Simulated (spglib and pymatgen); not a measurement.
Space group Fm-3m (No. 225); a = b = c = 10.507 Å, α = β = γ = 90.00°

```json
[
 {"atom": "Sr", "site": "24e", "symmetry": "4m.m", "x": "0.0000", "y": "0.0000", "z": "0.2415"},
 {"atom": "Sn", "site": "8c", "symmetry": "-43m", "x": "0.2500", "y": "0.2500", "z": "0.2500"},
 {"atom": "N", "site": "4a", "symmetry": "m-3m", "x": "0.0000", "y": "0.0000", "z": "0.0000"},
 {"atom": "F", "site": "4b", "symmetry": "m-3m", "x": "0.5000", "y": "0.5000", "z": "0.5000"}
]
```

Question: List all atoms of the conventional cell.

Answer: 40 atoms, in fractional coordinates:

| atom | x | y | z |
|---|---|---|---|
| Sr | 0.0000 | 0.0000 | 0.2415 |
| Sr | 0.0000 | 0.0000 | 0.7585 |
| Sr | 0.0000 | 0.2415 | 0.0000 |
| Sr | 0.0000 | 0.2585 | 0.5000 |
| Sr | 0.0000 | 0.5000 | 0.2585 |
| Sr | 0.0000 | 0.5000 | 0.7415 |
| Sr | 0.0000 | 0.7415 | 0.5000 |
| Sr | 0.0000 | 0.7585 | 0.0000 |
| Sr | 0.2415 | 0.0000 | 0.0000 |
| Sr | 0.2415 | 0.5000 | 0.5000 |
| Sr | 0.2585 | 0.0000 | 0.5000 |
| Sr | 0.2585 | 0.5000 | 0.0000 |
| Sr | 0.5000 | 0.0000 | 0.2585 |
| Sr | 0.5000 | 0.0000 | 0.7415 |
| Sr | 0.5000 | 0.2415 | 0.5000 |
| Sr | 0.5000 | 0.2585 | 0.0000 |
| Sr | 0.5000 | 0.5000 | 0.2415 |
| Sr | 0.5000 | 0.5000 | 0.7585 |
| Sr | 0.5000 | 0.7415 | 0.0000 |
| Sr | 0.5000 | 0.7585 | 0.5000 |
| Sr | 0.7415 | 0.0000 | 0.5000 |
| Sr | 0.7415 | 0.5000 | 0.0000 |
| Sr | 0.7585 | 0.0000 | 0.0000 |
| Sr | 0.7585 | 0.5000 | 0.5000 |
| Sn | 0.2500 | 0.2500 | 0.2500 |
| Sn | 0.2500 | 0.2500 | 0.7500 |
| Sn | 0.2500 | 0.7500 | 0.2500 |
| Sn | 0.2500 | 0.7500 | 0.7500 |
| Sn | 0.7500 | 0.2500 | 0.2500 |
| Sn | 0.7500 | 0.2500 | 0.7500 |
| Sn | 0.7500 | 0.7500 | 0.2500 |
| Sn | 0.7500 | 0.7500 | 0.7500 |
| N | 0.0000 | 0.0000 | 0.0000 |
| N | 0.0000 | 0.5000 | 0.5000 |
| N | 0.5000 | 0.0000 | 0.5000 |
| N | 0.5000 | 0.5000 | 0.0000 |
| F | 0.0000 | 0.0000 | 0.5000 |
| F | 0.0000 | 0.5000 | 0.0000 |
| F | 0.5000 | 0.0000 | 0.0000 |
| F | 0.5000 | 0.5000 | 0.5000 |

The structure is the DFT-relaxed one (GGA, GGA+U or r2SCAN) of Materials Project entry mp-989592. Worked out with spglib and pymatgen to 0.01 Å.
